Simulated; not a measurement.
Input (wB97M-V/def2-TZVPD):

Input for the program:
```yaml
crystal:
  periodic: [false, false, false]
  atoms:
    - {symbol: N, position_ang: [0.00000000, 0.00000000, 0.00000000]}
    - {symbol: O, position_ang: [0.00000000, 0.00000000, 1.11537460]}
    - {symbol: O, position_ang: [-0.00000000, -0.00000000, -1.11537460]}
basis:
  gaussian:
    orbitals: def2-TZVPD
hamiltonian:
  xc: {name: wB97M-V}
total_charge: 1
output: {forces: true}
```

Output:

```
Functional definition: wB97M-V
integrals: 0.04 GiB planned
547 factors; their error is unknown
integrals: 0.07 GiB planned
143 factors; integrals over basis functions are off by at most 2.8e-5 eV
mean field: 0.39 GiB planned
mean field evaluation 1: about -5568.5095 eV, gradient 5.0e1 eV
mean field evaluation 2: about -5566.9763 eV, gradient 6.0e1 eV
mean field evaluation 4: about -5571.8485 eV, gradient 7.7e-1 eV
mean field evaluation 8: about -5571.8696 eV, gradient 3.7e-3 eV
mean field -5571.86962194 eV, -204.7624318575 hartree, gradient 7.6e-6 eV, S^2 0.000000; 0 other end points of the search recorded, 0 dependent functions left out
the calculation of the forces begins
reference -5571.86965243 eV, -204.7624329779 hartree; 11, 11 occupied and 106, 106 virtual orbitals, 547 factors
Total energy: -5571.86965243 eV, -204.7624329779 hartree
Atom 0 at     0.000000     0.000000     0.000000 Å, force     0.000000    -0.000000    -0.000000 eV/Å
Atom 1 at     0.000000     0.000000     1.115375 Å, force    -0.000000     0.000000    -0.510997 eV/Å
Atom 2 at    -0.000000    -0.000000    -1.115375 Å, force    -0.000000     0.000000     0.510997 eV/Å
Dipole moment:    -0.000000    -0.000000    -0.000000 e Å
```

It need not be the lowest isomer of its formula.
